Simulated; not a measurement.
We look at the energy of cell A over C (diamond). Reaction: 140 C (diamond) → cell A. The sign is products less reactants. The value is per atom of the right-hand side.

Cell A: a cell of composition C140, 2.29 g/cm³, lattice held at the given values, so it may be under stress; spin state with PBE: run without spin, k-point mesh 2×2×2.
```
C
1.0
   10.68225     0.00000     0.00000
    0.00000    10.68225     0.00000
    0.00000     0.00000    10.68225
C
140
Direct
  0.20594   0.20607   0.30815
  0.01894   0.07621   0.21152
  0.07056   0.17593   0.26716
  0.95804   0.11200   0.97964
  0.37523   0.08104   0.02345
  0.11613   0.16797   0.48255
  0.27727   0.27113   0.64138
  0.97554   0.02433   0.47979
  0.05805   0.08847   0.57921
  0.07306   0.24821   0.38106
  0.22666   0.12849   0.43363
  0.14367   0.12430   0.84644
  0.20243   0.21764   0.93708
  0.04754   0.04489   0.92073
  0.98184   0.15755   0.67423
  0.07316   0.22522   0.76068
  0.17768   0.02184   0.63109
  0.23863   0.06340   0.76228
  0.12856   0.44232   0.13990
  0.10155   0.42503   0.26009
  0.13666   0.32854   0.94165
  0.18524   0.42011   0.03163
  0.17758   0.48050   0.53274
  0.20624   0.60284   0.55338
  0.09827   0.41886   0.62486
  0.98427   0.45472   0.31868
  0.17879   0.34101   0.34469
  0.25213   0.40117   0.44933
  0.22894   0.59112   0.84524
  0.02010   0.31557   0.85844
  0.98767   0.47641   0.66787
  0.13512   0.65788   0.77332
  0.15412   0.30868   0.67680
  0.22118   0.95765   0.15607
  0.11474   0.00168   0.17568
  0.25280   0.66597   0.94943
  0.11707   0.85180   0.51176
  0.23675   0.90887   0.55545
  0.96062   0.67147   0.51820
  0.03931   0.76015   0.59346
  0.96537   0.82805   0.35684
  0.02463   0.91301   0.43463
  0.30946   0.86013   0.90358
  0.09200   0.76694   0.84298
  0.20005   0.78902   0.92056
  0.94104   0.82891   0.68709
  0.13165   0.67213   0.64779
  0.33776   0.98569   0.11111
  0.32482   0.20293   0.98769
  0.38875   0.32294   0.99866
  0.49626   0.01631   0.00589
  0.61843   0.05988   0.04915
  0.50610   0.15922   0.53306
  0.58199   0.27922   0.57951
  0.28353   0.03979   0.52170
  0.39961   0.07831   0.61345
  0.42401   0.24676   0.44973
  0.59801   0.05456   0.49176
  0.59285   0.19390   0.80189
  0.59219   0.23930   0.92687
  0.32960   0.95875   0.80405
  0.31948   0.15839   0.69123
  0.40805   0.95152   0.69327
  0.49361   0.47898   0.16224
  0.56501   0.56332   0.25180
  0.44837   0.37656   0.24604
  0.32402   0.43747   0.02597
  0.39340   0.54409   0.07474
  0.52149   0.32416   0.99298
  0.59048   0.40855   0.07914
  0.62424   0.62140   0.59088
  0.32861   0.31126   0.51725
  0.38660   0.59563   0.40673
  0.45009   0.29686   0.33020
  0.71579   0.51627   0.83751
  0.42737   0.56437   0.72044
  0.60557   0.29146   0.71032
  0.69854   0.40904   0.72481
  0.45871   0.90059   0.08300
  0.59362   0.86611   0.13061
  0.36361   0.67044   0.02733
  0.32215   0.65015   0.50299
  0.39532   0.73309   0.58468
  0.49010   0.64413   0.34124
  0.57729   0.74391   0.36423
  0.60156   0.97154   0.92450
  0.33449   0.54317   0.78456
  0.40087   0.80101   0.00181
  0.35572   0.84930   0.61486
  0.49736   0.65685   0.64998
  0.62094   0.68799   0.70937
  0.67759   0.98021   0.14305
  0.68136   0.02840   0.26682
  0.68766   0.17066   0.00523
  0.75864   0.26370   0.08724
  0.85248   0.01136   0.96722
  0.84336   0.20738   0.49884
  0.86318   0.23353   0.62929
  0.66998   0.97610   0.57199
  0.62551   0.03826   0.36713
  0.87656   0.10394   0.45154
  0.92561   0.24073   0.93216
  0.66386   0.05147   0.81767
  0.76048   0.10832   0.90196
  0.83156   0.20195   0.82738
  0.75284   0.00622   0.69610
  0.85458   0.11793   0.71374
  0.86326   0.49854   0.27877
  0.69158   0.35296   0.16297
  0.74197   0.43279   0.25369
  0.68643   0.49720   0.99191
  0.66097   0.62663   0.03443
  0.85479   0.31969   0.02332
  0.81302   0.51229   0.50609
  0.91893   0.56524   0.57969
  0.61952   0.38738   0.50958
  0.65734   0.49938   0.34098
  0.74036   0.60261   0.41184
  0.89585   0.44241   0.40901
  0.85322   0.48869   0.87227
  0.82469   0.44669   0.98960
  0.68869   0.47678   0.58820
  0.82243   0.32516   0.73556
  0.93238   0.41485   0.78380
  0.85556   0.80877   0.10428
  0.64929   0.64908   0.16766
  0.77693   0.72503   0.20714
  0.65612   0.85215   0.98864
  0.77974   0.92125   0.05969
  0.95581   0.81462   0.02374
  0.72642   0.85078   0.55609
  0.81855   0.87560   0.65247
  0.66596   0.71521   0.47977
  0.64043   0.77234   0.22889
  0.83439   0.64168   0.31182
  0.92989   0.71098   0.38981
  0.96022   0.92209   0.91957
  0.67088   0.65256   0.82121
  0.65978   0.71678   0.94258
  0.99070   0.84455   0.80615
```

Reference: C (diamond, Fd-3m), 2 atoms in the cell, k-point mesh 16×16×16 on the run's own vectors. Conventional cell: a = 3.5570 Å, b = 3.5570 Å, c = 3.5570 Å, α = 90.00°, β = 90.00°, γ = 90.00°.

Plane-wave PAW calculations with the program, its PAW set soft_1, cutoff 420 eV, 500 eV for r2SCAN. The structures are at rest with PBE+D3(BJ), within the held lattices; other levels are single points on them. HSE06 runs on coarser k-point meshes, mended by the PBE difference between the two meshes. Neutral cells; Fermi-Dirac smearing of at most 0.05 eV in the solids, energies taken to zero width. The lattices are those relaxed with PBE+D3(BJ) or held as stated, so at other levels the solids can be strained, which adds to the spread. Larger cells are relaxed on a coarser mesh till forces fall under 0.03 eV/Å, which some starts already meet. A dispersion term (D3(BJ), or D4 for r2SCAN) was computed beside these levels and is taken off wherever the name lacks it. Space groups of crystals are read within 0.01 Å. No zero-point or thermal terms. No structure search was made; lower ones may exist. Values are for these cell sizes.

Problem. Give the value at the level PBE+D3(BJ).

Solution. 890 meV/atom, for 140 C (diamond) → cell A.

Problem. List the value at the remaining levels and say how far they part.

Solution. 
```csv
Functional,value (meV/atom),less PBE+D3(BJ)
PBE,846,-44
r2SCAN,909,19
r2SCAN+D4,928,38
HSE06,979,89
```

The levels shown span 133 meV/atom, from PBE (846) to HSE06 (979).
